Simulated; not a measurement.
Mean-square displacements in Ge, cell Ge64, held well above this temperature first [in the run: mean temperature 1222 K (target 1210 K); density 5.07 g/cm³; one k-point, which a denser mesh shifts by 0.2 GPa in pressure and 0.10 eV/Å in forces], at 1222 K. Calculation: PBE (plane waves, PAW).

```json
[
 {"t (ps)": "0.021", "MSD Ge (Å²)": "0.018"},
 {"t (ps)": "0.033", "MSD Ge (Å²)": "0.043"},
 {"t (ps)": "0.048", "MSD Ge (Å²)": "0.088"},
 {"t (ps)": "0.069", "MSD Ge (Å²)": "0.170"},
 {"t (ps)": "0.102", "MSD Ge (Å²)": "0.323"},
 {"t (ps)": "0.150", "MSD Ge (Å²)": "0.562"},
 {"t (ps)": "0.219", "MSD Ge (Å²)": "0.923"},
 {"t (ps)": "0.318", "MSD Ge (Å²)": "1.51"},
 {"t (ps)": "0.465", "MSD Ge (Å²)": "2.48"},
 {"t (ps)": "0.675", "MSD Ge (Å²)": "4.00"},
 {"t (ps)": "0.981", "MSD Ge (Å²)": "6.29"},
 {"t (ps)": "1.428", "MSD Ge (Å²)": "9.58"},
 {"t (ps)": "2.073", "MSD Ge (Å²)": "14.1"},
 {"t (ps)": "3.015", "MSD Ge (Å²)": "20.7"},
 {"t (ps)": "4.383", "MSD Ge (Å²)": "30.7"}
]
```

Problem. Which species diffuse, and with what coefficients (D = slope/6 at long times)?

Solution. All species diffuse (liquid). D(Ge) = 12 × 10⁻⁵ cm²/s (± 17 % between four groups of atoms) (1 Å²/ps = 10⁻⁴ cm²/s; fit over 20 to 60 % of the run; no finite-size correction, which would raise a liquid's D by some tens of per cent).
